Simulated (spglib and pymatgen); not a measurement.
Space group Pm-3 (No. 200); a = b = c = 5.217 Å, α = β = γ = 90.00°

```csv
atom,site,symmetry,x,y,z
Nb,6f,mm2..,0.0000,0.5000,0.2461
Pt,1a,m-3.,0.0000,0.0000,0.0000
Au,1b,m-3.,0.5000,0.5000,0.5000
```

Question: State what symmetry allows for the dielectric, piezoelectric and elastic tensors.

Answer: 
- Point group = m-3
- Centre of inversion = yes
- Chiral (Sohncke) group = no
- Spontaneous polarisation = forbidden
- Dielectric tensor = 1 independent; non-zero ε11, ε22, ε33
- Piezoelectric tensor = all zero
- Elastic tensor = 3 independent; non-zero C11, C12, C13, C22, C23, C33, C44, C55, C66

(Cartesian frame: a along x, b in the xy plane; Voigt indices.)

The structure is the DFT-relaxed one (GGA, GGA+U or r2SCAN) of Materials Project entry mp-1220356. By spglib and pymatgen, symprec 0.01 Å.
